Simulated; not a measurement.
A self-consistent single point of AlAs (F-43m, 2 atoms in the cell) with the unnamed code.

Level of theory: PBE0, default PAW files made with PBE (plane waves; the unnamed code).

```xyz
2
Lattice="0.0000 2.8379 2.8379 2.8379 0.0000 2.8379 2.8379 2.8379 0.0000" Properties=species:S:1:pos:R:3 pbc="T T T"
Al     0.0000     0.0000     0.0000
As     4.2569     4.2569     4.2569
```

Reference input (self-consistent single point, DFT, PBE0, plane waves, default PAW files made with PBE): basis.ecutwfc = 420 eV; kpoints.mp_grid.grid = 7 7 7; hamiltonian.xc = pbe0; hamiltonian.pseudopotentials = {kind: paw} (the program's default PAW files); scf.occupations.method = fixed. This run's input differs from it in these lines:

Input for the unnamed code:
```diff
@@ -11,3 +11,3 @@
 kpoints:
-  mp_grid: { grid: [7, 7, 7] }
+  mp_grid: { grid: [5, 5, 5] }
 hamiltonian:
```

Output (repeated stretches shortened):

```
   [... inner SCF lines left out ...]
SCF 1 stopped early in 2 iterations: F = -5394.571058 eV  dr2 = 5.86e-5
Functional: x = 0.75 pbe(κ = 0.804, μ = 0.2195149727645171) + 0.25 exact, c = pbe(β = 0.06672455060314922)
Exchange kernel: α = 0.2500, full range, Wigner–Seitz truncation, v(0) = 11079.8271 eV·Å³, q-mesh 5×5×5, nearest image of the exchange supercell L = 20.07 Å, …
SCF 2 stopped early in 6 iterations: F = -5396.433127 eV  dr2 = 2.42e-6
hybrid outer 1: dexx = +6.565e-3 eV, tail = 5.20e-5 eV
Exchange kernel: α = 0.2500, full range, Wigner–Seitz truncation, v(0) = 11079.8271 eV·Å³, q-mesh 5×5×5, nearest image of the exchange supercell L = 20.07 Å, …
SCF 3 converged in 4 iterations: F = -5396.433380 eV  dr2 = 2.05e-9
hybrid outer 2: dexx = +5.560e-7 eV, tail = 2.48e-8 eV, Δε = 2.68e-3 eV (about 1.27e-4 eV left of the loop's levels)
hybrid SCF converged: 2 outer / 10 inner (+2 warm-up), last move |dexx| = 5.56e-7 eV, tail = 2.48e-8 eV
Stability not checked (fock_operator)
Free energy (F): -5396.433380 eV
Frozen-core exchange: fock
Internal energy: -5396.433380 eV  (E = F + TS)
E sigma→0 (E₀):  -5396.433380 eV
Fermi energy:    5.499868 eV
--- Forces (eV/Å), atoms counted from 1 ---
  atom   1  Al    -0.00000000     0.00000000     0.00000000
  atom   2  As     0.00000000     0.00000000     0.00000000
--- Stress (GPa, compression-positive) ---
        0.225821       0.000000      -0.000000
        0.000000       0.225821       0.000000
       -0.000000       0.000000       0.225821
  P = ⅓ Tr σ = 0.2258 GPa (2.258 kbar)
  The stress holds the Pulay correction. Without it, at fixed plane waves, as pw.x and ABINIT print it: P = 0.1920 GPa
```

The run converged, with 12 iterations in all over 3 SCF loops. Against the reference run the free energy rises by 12.6 meV/atom, the pressure hardly changes (0.15 to 0.23 GPa) and the gap on the mesh goes from 2.858 to 2.984 eV.

The starting cell comes from a database of computed structures (which also holds hypothetical and non-ambient phases and stackings), without a prior relaxation at this level. The unnamed code's pressure includes its estimate of the finite-basis (Pulay) stress. Another mesh or the band path of this cell gives a smaller gap, so this value is not converged in the mesh.
